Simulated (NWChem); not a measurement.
CH₄ClFOSi; SMILES O(C)[Si@H](F)Cl

```xyz
9

C     -0.9206     2.0492    -0.4789
O     -0.1257     1.4445     0.5332
Si     0.5225    -0.0698     0.4927
F      1.7240    -0.1648    -0.6047
Cl    -0.9050    -1.4494    -0.0912
H     -1.7105     1.3576    -0.8450
H     -0.2977     2.3657    -1.3432
H     -1.4070     2.9464    -0.0477
H      1.0612    -0.3690     1.8402
```
Atoms are numbered in this order, from 1.

All runs: NWChem. Pople sets run with spherical d functions. All runs use the structure optimised with PBE-D3(BJ)/def2-SVP. Vzz is the largest principal value of the second derivative of the potential at the nucleus (NWChem prints the opposite sign); η is the asymmetry. Non-relativistic.

| level | Vzz O2 (a.u.) | η O2 | Vzz Cl5 (a.u.) | η Cl5 | relative time |
|---|---|---|---|---|---|
| PBE0/def2-SVP | 1.565 | 0.42 | 1.958 | 0.05 | 2 |
| PBE0/def2-TZVP | 1.584 | 0.41 | 2.077 | 0.04 | 6 |
| Hartree-Fock/def2-SVP | 1.616 | 0.44 | 1.947 | 0.04 | 1 |
| Hartree-Fock/6-31G* | 1.569 | 0.46 | 1.965 | 0.03 | 1 |

Times are rough ratios from one shared machine.
